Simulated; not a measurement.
# Gaps and decay in GaP/GaAs stacks, part 2 of 5

How do the layer thicknesses change the gap of GaP/GaAs? The crystals are GaP zinc blende(001) and GaAs zinc blende(001), on a common net of side 3.896 Å (+0.0 % and -4.2 % against typed lattice constants near PBE's). Layer spacings come from each crystal relaxed along the normal on that net, and the joins take bond lengths estimated from both crystals. The stacks are then relaxed. The first steps treat the bulk crystals alone. r2SCAN has lattice constants of its own, so the true strain differs.

r2SCAN DFT, plane waves, PAW files (the session's first sound run).

So far, gap on path (eV): step 3 (band edges, strain 0, crystal GaP zinc blende(001)) 1.66.

**4. Relaxing along the normal, strain -0.0418, crystal GaAs zinc blende(001)**

System of this step: GaAs. It takes space group I-4m2 (No. 119, tetragonal). The conventional cell has a = 3.896 Å, b = 3.896 Å, c = 5.918 Å, α = 90.00°, β = 90.00°, γ = 90.00°. Ga has 4 As at 2.45 Å nearest. Nearest to As lie 4 Ga at 2.45 Å. Farther neighbours are not listed.

The crystal is held to the common net and relaxed along the normal.

Input file input.yaml:

```yaml
crystal:
  lattice:
    - [3.896, 0.0, 0.0]
    - [0.0, 3.896, 0.0]
    - [0.0, 0.0, 5.9181567727]
  atoms:
    - { symbol: Ga, position: [0.0, 0.0, 0.0] }
    - { symbol: As, position: [0.5, 0.0, 0.25] }
    - { symbol: Ga, position: [0.5, 0.5, 0.5] }
    - { symbol: As, position: [0.0, 0.5, 0.75] }
kpoints:
  mp_grid: { grid: [6, 6, 4] }
scf:
  occupations: { method: fixed }
  max_iter: 120
hamiltonian:
  xc: r2scan
output: {}
relax:
  f_tol: 0.01
  max_steps: 40
  cell: { fix: [a, b, angles] }
```

Started as:

```sh
$ dft run input.yaml --threads 4 --pin off --max-ram 10240MiB --backend cpu --events-out ev --progress --plain --runs-dir out
```

Numbers of over 12 decimals in the logs are rounded to 6 here.

What it wrote:

```text
[...]
Crystal: 4 atoms, lattice volume = 89.831 Å³
Basis set: ecut = 500 eV, 2261 PW (Γ), exchange–correlation on 120×120×180 points (64 copies of the dense FFT grid, shifted against one another)
Bands: 34, of which v1, the nominal top of the filled ones, is band 28 counted from 1 (27 counted from 0)
Symmetry: 16 space group operations
[...]
k-points: 30 of 144 (time reversal used)
[...]
SCF iter   1: F=—  HF=-17311.402912 eV  |F-HF|=—  |Δ(HF+E_count)|=         —  Δρ=8.16e-3  dr2=2.23e-2  dr2_τ=9.07e-3  ethr=1.77e-3  ⟨swp⟩=4.6  Hψ=3416  notcnv=0  defer=106
[...]
SCF iter   8: F=-17311.422216 eV  HF=-17311.422216 eV  |F-HF|=6.18e-11  |Δ(HF+E_count)|=   1.44e-8  Δρ=1.08e-6  dr2=1.47e-9  dr2_τ=1.46e-11  ethr=1.79e-10  ⟨swp⟩=4.0  Hψ=3614  notcnv=0
SCF 1 converged in 8 iterations: F = -17311.422216 eV  dr2 = 1.47e-9
[...]
relax step   1: F+E_penalty+E_count = -17311.42221586 eV  Δ(F+E_penalty+E_count) = +0.000e0 eV  max|allowed force component| = 2.179e-17 eV/Å  Δτ_max = 0.0000 Å  P = +0.871 GPa  Ω = 89.831 Å³  fix = [a, b, alpha, beta, gamma]  reactions: a +2.773, b +2.773 GPa  (8 SCF iters, dr2 threshold 1.00e-7 eV, accepted)
Crystal: 4 atoms, lattice volume = 87.889 Å³
Basis set: ecut = 500 eV, 2245 PW (Γ), exchange–correlation on 120×120×180 points (64 copies of the dense FFT grid, shifted against one another)
[...]
SCF iter   6: F=-17311.440271 eV  HF=-17311.440271 eV  |F-HF|=2.97e-8  |Δ(HF+E_count)|=   3.39e-7  Δρ=1.35e-5  dr2=1.69e-7  dr2_τ=1.48e-9  ethr=7.14e-10  ⟨swp⟩=3.1  Hψ=3956  notcnv=0
SCF 2 converged in 6 iterations: F = -17311.440271 eV  dr2 = 1.69e-7
relax step   2: F+E_penalty+E_count = -17311.44027124 eV  Δ(F+E_penalty+E_count) = -1.806e-2 eV  max|allowed force component| = 2.320e-17 eV/Å  Δτ_max = 0.0000 Å  P = +2.669 GPa  Ω = 87.889 Å³  energy of the carried Pulay correction = +4.879e-4 eV  fix = [a, b, alpha, beta, gamma]  reactions: a +3.971, b +3.971 GPa  (6 SCF iters, dr2 threshold 4.00e-7 eV, accepted)
Crystal: 4 atoms, lattice volume = 87.931 Å³
[...]
SCF iter   4: F=-17311.440269 eV  HF=-17311.440269 eV  |F-HF|=3.10e-9  |Δ(HF+E_count)|=   2.43e-8  Δρ=2.87e-6  dr2=3.60e-9  dr2_τ=3.38e-11  ethr=1.89e-11  ⟨swp⟩=3.0  Hψ=4080  notcnv=0
SCF 3 converged in 4 iterations: F = -17311.440269 eV  dr2 = 3.60e-9
relax step   3: F+E_penalty+E_count = -17311.44026893 eV  Δ(F+E_penalty+E_count) = +2.312e-6 eV  max|allowed force component| = 7.904e-17 eV/Å  Δτ_max = 0.0000 Å  P = +2.628 GPa  Ω = 87.931 Å³  energy of the carried Pulay correction = +4.772e-4 eV  fix = [a, b, alpha, beta, gamma]  reactions: a +3.943, b +3.943 GPa  (4 SCF iters, dr2 threshold 1.06e-8 eV, accepted)
[...]
SCF iter   6: F=-17311.439823 eV  HF=-17311.439823 eV  |F-HF|=1.46e-11  |Δ(HF+E_count)|=  8.37e-11  Δρ=1.84e-7  dr2=1.23e-11  dr2_τ=2.49e-13  ethr=1.00e-12  ⟨swp⟩=4.0  Hψ=3519  notcnv=0
SCF 4 converged in 6 iterations: F = -17311.439823 eV  dr2 = 1.23e-11
relax step   4: F+E_penalty+E_count = -17311.43982329 eV  Δ(F+E_penalty+E_count) = +4.456e-4 eV  max|allowed force component| = 7.524e-17 eV/Å  Δτ_max = 0.0000 Å  P = +2.624 GPa  Ω = 87.931 Å³  fix = [a, b, alpha, beta, gamma]  reactions: a +3.940, b +3.940 GPa  stress off target by 9.70e-3 GPa on what of the cell is left free  SCF on the basis re-selected at this cell (its energy is not comparable with the rows above)  (6 SCF iters)
[...]
SCF converged after 6 iterations
Free energy (F): -17311.439823 eV
[...]
Internal energy: -17311.439823 eV  (E = F + TS)
E sigma→0 (E₀):  -17311.439823 eV
Fermi energy:    8.427367 eV
[...]
--- Stress (GPa, compression-positive) ---
        3.940159       0.000000       0.000000
        0.000000       3.940159       0.000000
        0.000000       0.000000      -0.009696
  P = ⅓ Tr σ = 2.6235 GPa (26.235 kbar)
--- Relaxed structure (3 steps of the walk, 3 accepted, 1 SCFs on fresh bases) ---
[...]
cell:  # Å, volume = 87.9308 Å³
    - [3.896, 0.0, 0]
    - [0.0, 3.896, 0]
    - [0, 0, 5.792993]
  atoms:
    - { symbol: Ga, position: [0, 0, 0] }
    - { symbol: As, position: [0.5, 0, 0.25] }
    - { symbol: Ga, position: [0.5, 0.5, 0.5] }
    - { symbol: As, position: [0, 0.5, 0.75] }
```

Wall time 17 s (4 threads of Arm Neoverse V1, shared host); peak memory 0.54 GiB.

The steps of the relaxation:

```
step  energy less that of the first step (eV)  largest force component (eV/Å)  pressure (GPa)  volume (Å³)
   1                                   0.0000                          0.0000            0.87        89.83
   2                                  -0.0181                          0.0000            2.67        87.89
   3                                  -0.0181                          0.0000            2.63        87.93
  4*                                  -0.0176                          0.0000            2.62        87.93
```

Relaxation steps marked * repeat the geometry before them on a plane-wave basis chosen anew for their cell, so energy and pressure can jump there.

Forces are held to the 16 operations that the run works with; a distortion that breaks them can't arise in this run.

```
conventional cell, symmetrised  before  after  change
                         a (Å)   3.896  3.896  +0.0 %
                         b (Å)   3.896  3.896  +0.0 %
                         c (Å)   5.918  5.793  -2.1 %
              volume (Å³/atom)   22.46  21.98  -2.1 %
```

The relaxed structure:

```xyz
4
Lattice="3.8960 0.0000 0.0000 0.0000 3.8960 0.0000 0.0000 0.0000 5.7930" Properties=species:S:1:pos:R:3 pbc="T T T"
Ga    0.0000    0.0000    0.0000
As    1.9480    0.0000    1.4482
Ga    1.9480    1.9480    2.8965
As    0.0000    1.9480    4.3447
```

Numbers from this step:

```yaml
free_energy: -17311.4398 eV
fermi_energy: 8.427 eV
pressure: 2.624 GPa
```

**5. Band edges, strain -0.0418, crystal GaAs zinc blende(001)**

The band edges of the next crystal.

input.yaml: that of step 4 with these lines changed.

```diff
@@ -4,3 +4,3 @@
     - [0.0, 3.896, 0.0]
-    - [0.0, 0.0, 5.9181567727]
+    - [0.0, 0.0, 5.7929931731]
   atoms:
@@ -12,2 +12,3 @@
   mp_grid: { grid: [6, 6, 4] }
+  band_path: { path: [VBM, CBM], npoints: 24 }
 scf:
@@ -17,6 +18,7 @@
   xc: r2scan
-output: {}
-relax:
-  f_tol: 0.01
-  max_steps: 40
-  cell: { fix: [a, b, angles] }
+output:
+  eigenvalues: true
+checkpoint:
+  write: GaAs.run
+  compress: false
+  write_wavefunctions: false
```

What it wrote:

```text
[...]
Crystal: 4 atoms, lattice volume = 87.931 Å³
Basis set: ecut = 500 eV, 2245 PW (Γ), exchange–correlation on 120×120×180 points (64 copies of the dense FFT grid, shifted against one another)
Bands: 34, of which v1, the nominal top of the filled ones, is band 28 counted from 1 (27 counted from 0)
Symmetry: 16 space group operations
[...]
k-points: 30 of 144 (time reversal used)
[...]
SCF iter   1: F=—  HF=-17311.418175 eV  |F-HF|=—  |Δ(HF+E_count)|=         —  Δρ=8.15e-3  dr2=2.20e-2  dr2_τ=9.91e-3  ethr=1.77e-3  ⟨swp⟩=4.7  Hψ=3422  notcnv=0  defer=99
[...]
SCF iter   8: F=-17311.439823 eV  HF=-17311.439823 eV  |F-HF|=2.76e-10  |Δ(HF+E_count)|=   1.12e-8  Δρ=1.05e-6  dr2=1.37e-9  dr2_τ=1.27e-11  ethr=1.79e-10  ⟨swp⟩=8.6  Hψ=3508  notcnv=0
SCF 1 converged in 8 iterations: F = -17311.439823 eV  dr2 = 1.37e-9
[...]
SCF converged after 8 iterations
Free energy (F): -17311.439823 eV
[...]
Internal energy: -17311.439823 eV  (E = F + TS)
E sigma→0 (E₀):  -17311.439823 eV
Fermi energy:    8.427353 eV
[...]
--- Band table (eV; the first three rows and the last of 30) ---
  k-point 0: bands = [... 24 lower, 5.6869, 8.0949, 8.4274, 8.4274, 9.5327, 10.2756, 10.6074, 12.3388, ... 2 higher]
  k-point 1: bands = [... 24 lower, 5.9484, 6.2540, 7.7515, 7.7515, 10.3502, 11.1302, 11.2163, 11.8946, ... 2 higher]
  k-point 2: bands = [... 24 lower, 6.6942, 6.6942, 6.6942, 6.6942, 10.8769, 10.8769, 12.0572, 12.0572, ... 2 higher]
  k-point 29: bands = [... 24 lower, 4.5402, 4.5402, 4.7619, 4.7619, 13.0725, 13.0725, 13.0869, 13.0869, ... 2 higher]
```

Run time: 17 s. Hardware: 4 threads; peak memory 0.5 GiB; 66 s of CPU time.

Numbers from this step:

```yaml
gap_on_the_k_mesh: 1.105 eV
gap_on_path: 1.105 eV, by band count; negative where bands overlap
edge_places_on_path: 0, 0 1/A along the path
```

Levels at VBM (eV): -7.44, -2.74, -2.74, -0.33, 0.00, 0.00, 1.11, 1.85, 2.18, 3.91, 3.91, 4.06.

The searched edges give 1.11 eV, as on the mesh.

**6. Relaxation, stack GaP 4 / GaAs 2, atomic layers of each crystal 4×2**

System of this step: GaP (4) / GaAs (2). The cell holds 6 atoms: 2 P, 3 Ga and 1 As. Cell: a = 3.896 Å, b = 3.896 Å, c = 8.737 Å, α = 77.1°, β = 77.1°, γ = 90.0°. Regions: 0: GaP, 4 atoms (2 P and 2 Ga); 1: GaAs, 2 atoms (1 As and 1 Ga). The structure's axis is c.

The stack is relaxed at a fixed cell, since the spacings at the joins were only estimated. The total length stays as laid.

Input file input.yaml:

```yaml
crystal:
  lattice:
    - [3.896, 0.0, 0.0]
    - [0.0, 3.896, 0.0]
    - [1.948, 1.948, 8.2910554151]
  atoms:
    - { symbol: P, position: [0.5, 0.0, 0.0] }
    - { symbol: Ga, position: [0.4186106765, 0.4186106765, 0.1627786469] }
    - { symbol: P, position: [-0.1627786469, 0.3372213531, 0.3255572938] }
    - { symbol: Ga, position: [-0.2441679704, -0.2441679704, 0.4883359407] }
    - { symbol: As, position: [0.1653723762, -0.3346276238, 0.6692552475] }
    - { symbol: Ga, position: [0.0780343824, 0.0780343824, 0.8439312352] }
kpoints:
  mp_grid: { grid: [6, 6, 4] }
scf:
  occupations: { method: fixed }
  max_iter: 120
hamiltonian:
  xc: r2scan
output:
  eigenvalues: false
  forces: true
relax:
  f_tol: 0.02
  max_steps: 40
```

What it wrote:

```text
Warning: crystal.symmetry: narrowed to the stabiliser of the k-point mesh — unitary ops 4 → 1; excluded 3 operations that carry a point of the 6×6×4 mesh (shift [0, 0, 0]) off the mesh (the run samples exactly the mesh kpoints.mp_grid names, as under crystal.symmetry.detect: false, and its converged state has the mesh's symmetry, not the crystal's; ε∞, the Born charges and the force constants of a linear response (`dielectric:` by the response, `phonons.method: dfpt`) are averaged over those of the crystal's operations that the state keeps within a tolerance, where `mesh_tensors`, `unaveraged_element` or `gamma_mean_max_change_ev_ang2` stands beside them; [rest of the remark cut]
settings of this run that can trade accuracy for cost: output.eigenvalues: false. Do not mix this run's numbers with those of runs without the same settings; the input reference describes each key
[...]
Crystal: 6 atoms, lattice volume = 125.848 Å³
Basis set: ecut = 500 eV, 3183 PW (Γ), exchange–correlation on 120×120×256 points (64 copies of the dense FFT grid, shifted against one another)
Bands: 39, of which v1, the nominal top of the filled ones, is band 32 counted from 1 (31 counted from 0)
Symmetry: 1 space group operations
k-points: 76 of 144 (time reversal used)
[...]
SCF iter   1: F=—  HF=-17756.621759 eV  |F-HF|=—  |Δ(HF+E_count)|=         —  Δρ=8.58e-3  dr2=5.45e-2  dr2_τ=1.90e-2  ethr=1.77e-3  ⟨swp⟩=5.0  Hψ=10374  notcnv=0  defer=339
[...]
SCF iter   6: F=-17756.646181 eV  HF=-17756.646180 eV  |F-HF|=1.05e-6  |Δ(HF+E_count)|=   2.93e-6  Δρ=3.72e-5  dr2=2.24e-6  dr2_τ=8.12e-8  ethr=1.56e-8  ⟨swp⟩=4.9  Hψ=10766  notcnv=0
SCF 1 converged in 6 iterations: F = -17756.646181 eV  dr2 = 2.24e-6
[...]
relax step   1: F+E_penalty+E_count = -17756.64618075 eV  Δ(F+E_penalty+E_count) = +0.000e0 eV  max|allowed force component| = 4.445e-1 eV/Å  Δτ_max = 0.0000 Å  (6 SCF iters, dr2 threshold 1.00e-5 eV, accepted)
[...]
SCF iter   5: F=-17756.668350 eV  HF=-17756.668350 eV  |F-HF|=7.77e-7  |Δ(HF+E_count)|=   4.03e-6  Δρ=4.85e-5  dr2=3.08e-6  dr2_τ=5.00e-8  ethr=1.93e-8  ⟨swp⟩=5.0  Hψ=11019  notcnv=0
SCF 2 converged in 5 iterations: F = -17756.668350 eV  dr2 = 3.08e-6
relax step   2: F+E_penalty+E_count = -17756.66834951 eV  Δ(F+E_penalty+E_count) = -2.217e-2 eV  max|allowed force component| = 7.191e-2 eV/Å  Δτ_max = 0.0404 Å  (5 SCF iters, dr2 threshold 1.23e-5 eV, accepted)
SCF iter   1: F=—  HF=-17756.668573 eV  |F-HF|=—  |Δ(HF+E_count)|=         —  Δρ=4.45e-4  dr2=1.10e-4  dr2_τ=2.31e-4  ethr=2.10e-6  ⟨swp⟩=4.4  Hψ=6686  notcnv=0  defer=228
[...]
SCF iter   5: F=-17756.668950 eV  HF=-17756.668950 eV  |F-HF|=1.03e-8  |Δ(HF+E_count)|=   9.12e-8  Δρ=7.52e-6  dr2=5.02e-8  dr2_τ=7.13e-10  ethr=1.56e-10  ⟨swp⟩=5.0  Hψ=11049  notcnv=0
SCF 3 converged in 5 iterations: F = -17756.668950 eV  dr2 = 5.02e-8
relax step   3: F+E_penalty+E_count = -17756.66894978 eV  Δ(F+E_penalty+E_count) = -6.003e-4 eV  max|allowed force component| = 1.743e-2 eV/Å  Δτ_max = 0.0056 Å  (5 SCF iters, accepted)
[...]
SCF iter   2: F=-17756.668950 eV  HF=-17756.668950 eV  |F-HF|=9.01e-9  |Δ(HF+E_count)|=   1.96e-9  Δρ=4.05e-6  dr2=1.66e-8  dr2_τ=1.84e-10  ethr=7.85e-11  ⟨swp⟩=4.0  Hψ=10170  notcnv=0
SCF 4 converged in 2 iterations: F = -17756.668950 eV  dr2 = 1.66e-8
SCF converged after 2 iterations
Free energy (F): -17756.668950 eV
[...]
Internal energy: -17756.668950 eV  (E = F + TS)
E sigma→0 (E₀):  -17756.668950 eV
Fermi energy:    7.342516 eV
[...]
--- Forces (eV/Å), atoms counted from 1 ---
  atom   1  P     -0.00000303     0.00000041     0.01743392
  atom   2  Ga    -0.00000043     0.00000011    -0.01159925
  atom   3  P      0.00000200    -0.00000005     0.00298125
  atom   4  Ga     0.00000185    -0.00000150    -0.00679604
  atom   5  As    -0.00000259     0.00000411     0.01460206
  atom   6  Ga     0.00000349    -0.00000120    -0.01665464
  max |Σ_I F_I| component: 3.27e-5 eV/Å
--- Relaxed structure (3 steps of the walk, 3 accepted, 0 SCFs on fresh bases) ---
  F+E_penalty+E_count = -17756.66894978 eV   max|allowed force component| = 1.743e-2 eV/Å
  atoms:
    - { symbol: P, position: [0.499026, -0.000974159, 0.00194597] }
    - { symbol: Ga, position: [0.417472, 0.417470, 0.165058] }
    - { symbol: P, position: [-0.163945, 0.336056, 0.327892] }
    - { symbol: Ga, position: [-0.245303, -0.245303, 0.490608] }
    - { symbol: As, position: [0.167560, -0.332440, 0.664880] }
    - { symbol: Ga, position: [0.080262, 0.080262, 0.839475] }
[...]
```

It took 47 s on 4 threads; peak memory 0.82 GiB.

Step by step:

```
step  energy less that of the first step (eV)  largest force component (eV/Å)
   1                                   0.0000                          0.4445
   2                                  -0.0222                          0.0719
   3                                  -0.0228                          0.0174
```

The atoms that moved most (Å):

```
atom     dx     dy      dz  length
 Ga6  0.000  0.000  -0.037   0.037
 As5  0.000  0.000  -0.036   0.036
  P3  0.000  0.000   0.019   0.019
 Ga2  0.000  0.000   0.019   0.019
 Ga4  0.000  0.000   0.019   0.019
  P1  0.000  0.000   0.016   0.016
```

Final coordinates:

```xyz
6
Lattice="3.8960 0.0000 0.0000 0.0000 3.8960 0.0000 1.9480 1.9480 8.2911" Properties=species:S:1:pos:R:3 pbc="T T T"
P     1.9480    0.0000    0.0161
Ga    1.9480    1.9480    1.3685
P     0.0000    1.9480    2.7186
Ga    0.0000    0.0000    4.0677
As    1.9480    0.0000    5.5126
Ga    1.9480    1.9480    6.9601
```

Numbers from this step:

```yaml
free_energy: -17756.6689 eV
fermi_energy: 7.343 eV
```

The largest force component on a free atom ends at 0.017 eV/Å.

(Continued in part 3 of 5.)

[Logs are printed without paths, hosts, clocks, repeated set-up lines and the standing remarks that a program may print on its own settings, such as how far it seeks lower states.]

[Hosts, paths, dates, database ids (printed as entryN), source tags and the programs' standing remarks are cut or masked in the printed files.]
